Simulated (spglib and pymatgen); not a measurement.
**CeBiRh in Pnma**

Space group Pnma (No. 62); a = 8.1273 Å, b = 5.0652 Å, c = 7.3257 Å, α = β = γ = 90.00°

```csv
atom,site,symmetry,x,y,z
Ce,4c,.m.,0.0034,0.2500,0.7031
Bi,4c,.m.,0.1838,0.2500,0.1066
Rh,4c,.m.,0.2148,0.2500,0.4880
```

Q: Generate every atomic position in the conventional cell.

A: 12 atoms, in fractional coordinates:

```tsv
atom	x	y	z
Ce	0.0034	0.2500	0.7031
Ce	0.4966	0.7500	0.2031
Ce	0.5034	0.2500	0.7969
Ce	0.9966	0.7500	0.2969
Bi	0.1838	0.2500	0.1066
Bi	0.3162	0.7500	0.6066
Bi	0.6838	0.2500	0.3934
Bi	0.8162	0.7500	0.8934
Rh	0.2148	0.2500	0.4880
Rh	0.2852	0.7500	0.9880
Rh	0.7148	0.2500	0.0120
Rh	0.7852	0.7500	0.5120
```

Structure: Materials Project mp-1213954, relaxed with DFT. Analysis: spglib and pymatgen, 0.01 Å.
